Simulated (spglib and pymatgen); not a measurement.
**Ni6SnSb in Pmm2**

Space group Pmm2 (No. 25); a = 4.237 Å, b = 5.274 Å, c = 4.481 Å, α = 90.00°, β = 90.00°, γ = 90.00°

```json
[
 {"atom": "Ni", "site": "2h", "symmetry": "m..", "x": "0.5000", "y": "0.2527", "z": "0.8294"},
 {"atom": "Ni", "site": "2g", "symmetry": "m..", "x": "0.0000", "y": "0.2521", "z": "0.1721"},
 {"atom": "Ni", "site": "1b", "symmetry": "mm2", "x": "0.0000", "y": "0.5000", "z": "0.6888"},
 {"atom": "Ni", "site": "1c", "symmetry": "mm2", "x": "0.5000", "y": "0.0000", "z": "0.3065"},
 {"atom": "Sn", "site": "1a", "symmetry": "mm2", "x": "0.0000", "y": "0.0000", "z": "0.6761"},
 {"atom": "Sb", "site": "1d", "symmetry": "mm2", "x": "0.5000", "y": "0.5000", "z": "0.3255"}
]
```

Problem. How many optical modes are there at Γ, of which symmetry, and which show in IR and Raman spectra?

Solution. Point group mm2, 8 atoms in the primitive cell, 24 modes. Γ = 8A1 + 2A2 + 6B1 + 8B2. Acoustic: A1 + B1 + B2. IR active: 7A1 + 5B1 + 7B2. Raman active: 7A1 + 2A2 + 5B1 + 7B2. Silent: none. (Labels as in phonopy's character tables, standard setting.)

Coordinates from mp-1219799 of the Materials Project (computed, not measured). Worked out with spglib and pymatgen to 0.01 Å.
